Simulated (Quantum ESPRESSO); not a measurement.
# How field gradients follow strain in Rb$_{2}$LiYF$_{6}$ (Fm-3m)

```xyz
10
Lattice="0.0000 4.3566 4.3566 4.3566 0.0000 4.3566 4.3566 4.3566 0.0000" Properties=species:S:1:pos:R:3 pbc="T T T"
Rb     6.5349     6.5349     6.5349
Rb     2.1783     2.1783     2.1783
Li     4.3566     4.3566     4.3566
Y      0.0000     0.0000     0.0000
F      2.1941     4.3566     4.3566
F      6.5192     4.3566     4.3566
F      4.3566     2.1941     4.3566
F      4.3566     6.5192     4.3566
F      4.3566     4.3566     2.1941
F      4.3566     4.3566     6.5192
```
Geometry: a computed entry of the Materials Project; it was not checked against measured cells. It is Rb2LiYF6 in Fm-3m; whether this form has been observed was not checked. Stability against distortions was not tested. Forces on the atoms reach 0.14 eV/Å at this level. The run has no spin polarisation.

Isotropic strain: all lattice vectors are scaled together, so the volume changes by about three times as much; fractional positions kept.

Method: field gradients by a PBE PAW density (pw.x of a modified build of Quantum ESPRESSO, JTH datasets) with the all-electron reconstruction of Petrilli and co-workers, 22.5 Ha, k-mesh 5×5×5 through Γ. Values are those of the named site's first atom. Cores are frozen. Against all-electron runs on small test molecules, this scheme's |Vzz| missed by +6 % on Li, −6 to +4 % (−29 % in KF) on F. Rb, Y had no test against all-electron runs.

```
lattice scale factor  Vzz F (a.u.)
--------------------  ------------
0.98                         0.130
1                            0.188
1.02                         0.244
```
